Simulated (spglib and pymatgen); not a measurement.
Space group Fm-3m (No. 225); a = 8.5044 Å, b = 8.5044 Å, c = 8.5044 Å, α = 90.00°, β = 90.00°, γ = 90.00°

| atom | site | symmetry | x | y | z |
|---|---|---|---|---|---|
| Ba | 8c | -43m | 0.2500 | 0.2500 | 0.2500 |
| Ho | 4a | m-3m | 0.0000 | 0.0000 | 0.0000 |
| Sb | 4b | m-3m | 0.5000 | 0.5000 | 0.5000 |
| O | 24e | 4m.m | 0.0000 | 0.0000 | 0.2625 |

Q: Generate every atomic position in the conventional cell.

A: 40 atoms, in fractional coordinates:

| atom | x | y | z |
|---|---|---|---|
| Ba | 0.2500 | 0.2500 | 0.2500 |
| Ba | 0.2500 | 0.2500 | 0.7500 |
| Ba | 0.2500 | 0.7500 | 0.2500 |
| Ba | 0.2500 | 0.7500 | 0.7500 |
| Ba | 0.7500 | 0.2500 | 0.2500 |
| Ba | 0.7500 | 0.2500 | 0.7500 |
| Ba | 0.7500 | 0.7500 | 0.2500 |
| Ba | 0.7500 | 0.7500 | 0.7500 |
| Ho | 0.0000 | 0.0000 | 0.0000 |
| Ho | 0.0000 | 0.5000 | 0.5000 |
| Ho | 0.5000 | 0.0000 | 0.5000 |
| Ho | 0.5000 | 0.5000 | 0.0000 |
| Sb | 0.0000 | 0.0000 | 0.5000 |
| Sb | 0.0000 | 0.5000 | 0.0000 |
| Sb | 0.5000 | 0.0000 | 0.0000 |
| Sb | 0.5000 | 0.5000 | 0.5000 |
| O | 0.0000 | 0.0000 | 0.2625 |
| O | 0.0000 | 0.0000 | 0.7375 |
| O | 0.0000 | 0.2375 | 0.5000 |
| O | 0.0000 | 0.2625 | 0.0000 |
| O | 0.0000 | 0.5000 | 0.2375 |
| O | 0.0000 | 0.5000 | 0.7625 |
| O | 0.0000 | 0.7375 | 0.0000 |
| O | 0.0000 | 0.7625 | 0.5000 |
| O | 0.2375 | 0.0000 | 0.5000 |
| O | 0.2375 | 0.5000 | 0.0000 |
| O | 0.2625 | 0.0000 | 0.0000 |
| O | 0.2625 | 0.5000 | 0.5000 |
| O | 0.5000 | 0.0000 | 0.2375 |
| O | 0.5000 | 0.0000 | 0.7625 |
| O | 0.5000 | 0.2375 | 0.0000 |
| O | 0.5000 | 0.2625 | 0.5000 |
| O | 0.5000 | 0.5000 | 0.2625 |
| O | 0.5000 | 0.5000 | 0.7375 |
| O | 0.5000 | 0.7375 | 0.5000 |
| O | 0.5000 | 0.7625 | 0.0000 |
| O | 0.7375 | 0.0000 | 0.0000 |
| O | 0.7375 | 0.5000 | 0.5000 |
| O | 0.7625 | 0.0000 | 0.5000 |
| O | 0.7625 | 0.5000 | 0.0000 |

Coordinates from mp-6687 of the Materials Project (computed, not measured). (spglib and pymatgen; tolerance 0.01 Å.)
